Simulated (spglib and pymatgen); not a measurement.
Film: DyCu4Pd, F-43m (No. 216), a = b = c = 6.9897 Å, α = β = γ = 90.00°.

Substrate: Ge, Fd-3m, origin choice 1 (No. 227), a = b = c = 5.6749 Å, α = β = γ = 90.00°; face (001).

Question: How well do low-index faces of DyCu4Pd match Ge (001)? Give a small common cell within about 3 % in length and 1 % in angle.

Answer: This is not unique; one that fits is lattice matching after Zur and McGill, cells up to 250 Å², about 3 % in length and 1 % in angle, strain as put on the film; geometry alone, chemistry at the interface ignored.

```
film face  film meshes  substrate meshes  area (Å²)  side 1 (Å)  side 2 (Å)  angle (°)  strain 1 (%)  strain 2 (%)
---------  -----------  ----------------  ---------  ----------  ----------  ---------  ------------  ------------
(001)                5                 8      128.8       11.35       11.35       90.0          +2.7          +2.7
(110)                7                15      241.5       12.04       20.46       78.7          -0.6          +0.4
(111)             none                 –          –           –           –          –             –             –
(211)                4                15      241.5       12.04       20.06       90.0          -0.6          +1.5
```

Ge: Structure: Materials Project mp-32, relaxed with DFT.

Structure: Materials Project mp-1206430, relaxed with DFT. Analysis: spglib and pymatgen, 0.01 Å.
